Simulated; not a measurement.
# SiSn: one structure

This cell was written in a non-standard basis with a shifted origin.

```yaml
crystal:
  lattice:
    - [7.83273, -2.06890, -1.52352]
    - [2.13204, 1.02530, 3.56383]
    - [6.87402, -3.99785, 2.17211]
  atoms:
    - { symbol: Si, position: [0.41662, 0.67956, 0.45147] }
    - { symbol: Si, position: [0.08329, 0.51290, 0.28481] }
    - { symbol: Sn, position: [0.08329, 0.13855, 0.65915] }
    - { symbol: Sn, position: [0.41662, 0.30522, 0.82581] }
```

Question: What is the symmetry of this crystal? Give space group, standard cell and sites.

Answer: Hexagonal, point group 6mm, Pearson symbol hP4, wurtzite structure; the primitive cell holds 4 atoms. Sites, in one of the equivalent choices of origin:

Space group P6₃mc (No. 186); a = b = 4.2776 Å, c = 7.0467 Å, α = β = 90.00°, γ = 120.00°

```json
[
 {"atom": "Sn", "site": "2b", "symmetry": "3m.", "x": "0.3333", "y": "0.6667", "z": "0.4998"},
 {"atom": "Si", "site": "2b", "symmetry": "3m.", "x": "0.3333", "y": "0.6667", "z": "0.1254"}
]
```

The structure was relaxed: PBE, not spin-polarised, no dispersion term. This is a model phase: the elements were set into a structure type, and it need not exist. Analysis: spglib and pymatgen, 0.01 Å.
